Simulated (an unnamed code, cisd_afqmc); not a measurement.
Species: AlF, charge 1, doublet. AlF+ (parent SMILES [F][Al], doublet).
B3LYP-D3(BJ)/def2-TZVP minimum from the unnamed code:
```
Al
F 1 1.6083
```
Charge +1, spin multiplicity 2.

Total energies in cc-pV(D+d)Z, 9 correlated electrons, 6 frozen orbitals. Radicals and triplets start from unrestricted determinants; spin-orbit coupling is neglected. Cores are frozen in correlated methods. No relativity. AFQMC is phaseless with a CISD trial state; ± is one standard error, without the phaseless bias. Outlying blocks are dropped, and bars are widened where a walk drifts. Over all cases where full CI ran beside it in this data, AFQMC minus full CI had a median of +0.1 mEh and passed +0.4 mEh in a tenth of the cases. The spin of AlF+ (parent SMILES [F][Al], doublet) was assumed, and the state is the lowest solution found for it.

```csv
method,program,energy (Eh),minus CCSDTQ (mEh)
HF,unnamed code,-341.10953,221.04
MP2,unnamed code,-341.32414,6.43
CCSD,unnamed code,-341.32550,5.07
CCSD(T),unnamed code,-341.32976,0.81
CCSDT(Q),unnamed code,-341.33067,-0.10
CCSDTQ,unnamed code,-341.33057,0.00
AFQMC/CISD,cisd_afqmc,-341.3305 ± 0.0003,0.1 ± 0.3
```

Rough core times of the unnamed code's runs on a shared machine: CCSD(T) under 20 s, CCSDT(Q) 30 s, CCSDTQ 10 min.
